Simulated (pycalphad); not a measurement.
CALPHAD calculation (pycalphad, COST 507 light-alloy database (1999)), 1 atm. The data set is of 1999 and partly superseded. Phase fractions are per mole of atoms.

Give the equilibrium state of Al-0.64Sn-7.23Zn (at.%) at 780 K.


```
T = 780.00 K, P = 101325 Pa, N = 1 mol of atoms
G = -30913 J/mol, H = 14400 J/mol, S = 58.09 J/(mol K)  (SER reference)
chemical potentials (J/mol): Al -29477, Sn -55891, Zn -46996
phase             fraction      x(Al)      x(Sn)      x(Zn)
FCC_A1              0.9785     0.9317   0.000743     0.0676
LIQUID              0.0215     0.4470     0.2643     0.2887
```

Give the equilibrium state of Al-0.64Sn-7.23Zn (at.%) at 380 K.

FCC_A1, fraction 0.940, with <0.01 Sn, 2.0 Zn at.%; HCP_ZN, fraction 0.054, with <0.01 Sn, 99.86 Zn at.%; BCT_A5, fraction 0.006, with 99.52 Sn, 0.33 Zn at.%.

FCC_A1 is fcc; HCP_ZN is hcp (Zn); BCT_A5 is bct (Sn).
